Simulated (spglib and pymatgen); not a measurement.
Space group Imma (No. 74); a = 4.7626 Å, b = 7.7625 Å, c = 8.3145 Å, α = β = γ = 90.00°

```
atom  site  symmetry       x       y       z
----  ----  --------  ------  ------  ------
Sr      4e       mm2  0.0000  0.2500  0.0450
Ag      8h       m..  0.0000  0.0546  0.6623
```

Q: Which reflections appear in the electron diffraction pattern down [1 -1 0]?

A: one of each Friedel pair, out to 0.78 1/Å (kinematic intensities, thin crystal, no double diffraction; above 0.5 % of the strongest):

| hkl | g (1/Å) | d (Å) | I (%) |
|---|---|---|---|
| 112 | 0.344 | 2.904 | 100 |
| 1 1 -2 | 0.344 | 2.904 | 100 |
| 004 | 0.481 | 2.079 | 35 |
| 220 | 0.493 | 2.030 | 24 |
| 114 | 0.540 | 1.850 | 2.2 |
| 1 1 -4 | 0.540 | 1.850 | 2.2 |
| 222 | 0.548 | 1.824 | 85 |
| 2 2 -2 | 0.548 | 1.824 | 85 |
| 224 | 0.689 | 1.452 | 45 |
| 2 2 -4 | 0.689 | 1.452 | 45 |
| 006 | 0.722 | 1.386 | 89 |
| 116 | 0.763 | 1.311 | 11 |
| 1 1 -6 | 0.763 | 1.311 | 11 |
| 332 | 0.777 | 1.287 | 26 |
| 3 3 -2 | 0.777 | 1.287 | 26 |

The structure is the DFT-relaxed one (GGA, GGA+U or r2SCAN) of Materials Project entry mp-30356. (spglib and pymatgen; tolerance 0.01 Å.)
